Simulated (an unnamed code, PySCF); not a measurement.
This PySCF input computes a CAM-B3LYP/def2-TZVPD energy:

```python
from pyscf import gto, scf, dft

mol = gto.M(
    atom='''
    C     1.93167275   -0.23326604    0.04954232
    C     0.62367020   -0.46997227   -0.30476767
    O     0.14385417   -1.35576820   -1.08410681
    C    -0.40748218    0.47185208    0.33305855
    O    -0.16589284    1.38616152    1.10608103
    C    -1.84424874    0.18757956   -0.07585183
    H     2.72525610   -0.85110809   -0.35437367
    H     2.17803857    0.56792434    0.73121738
    H    -1.93564484    0.24877393   -1.16158154
    H    -2.10172174   -0.84158171    0.17996399
    H    -2.51129087    0.89568497    0.41709188
    ''',
    basis='def2-tzvpd',
    charge=-1,
    spin=0,
    verbose=4,
)

mf = dft.RKS(mol, xc='camb3lyp').density_fit(auxbasis='def2-universal-jkfit')
mf.grids.level = 3
mf.conv_tol = 1e-9
mf.max_cycle = 100
mf.max_memory = 1500
mf.kernel()
if not mf.converged:
    mf = mf.newton()
    mf.kernel(mf.make_rdm1())
mf.analyze()
```

Problem. Write an input for the same energy in the unnamed code and say what it gives.

Solution. 
Input for the unnamed code:
```yaml
crystal:
  periodic: [false, false, false]
  atoms:
    - {symbol: C, position_ang: [1.93167275, -0.23326604, 0.04954232]}
    - {symbol: C, position_ang: [0.62367020, -0.46997227, -0.30476767]}
    - {symbol: O, position_ang: [0.14385417, -1.35576820, -1.08410681]}
    - {symbol: C, position_ang: [-0.40748218, 0.47185208, 0.33305855]}
    - {symbol: O, position_ang: [-0.16589284, 1.38616152, 1.10608103]}
    - {symbol: C, position_ang: [-1.84424874, 0.18757956, -0.07585183]}
    - {symbol: H, position_ang: [2.72525610, -0.85110809, -0.35437367]}
    - {symbol: H, position_ang: [2.17803857, 0.56792434, 0.73121738]}
    - {symbol: H, position_ang: [-1.93564484, 0.24877393, -1.16158154]}
    - {symbol: H, position_ang: [-2.10172174, -0.84158171, 0.17996399]}
    - {symbol: H, position_ang: [-2.51129087, 0.89568497, 0.41709188]}
basis:
  gaussian:
    orbitals: def2-TZVPD
hamiltonian:
  xc: {name: CAM-B3LYP}
total_charge: -1
output: {forces: true}
```
It gives -305.88817 Eh, and PySCF -305.88824 Eh, a difference of 0.07 mEh, from the treatment of integrals and grids.

It need not be the lowest isomer of its formula. Whether it binds its extra electron was not tested at this geometry.
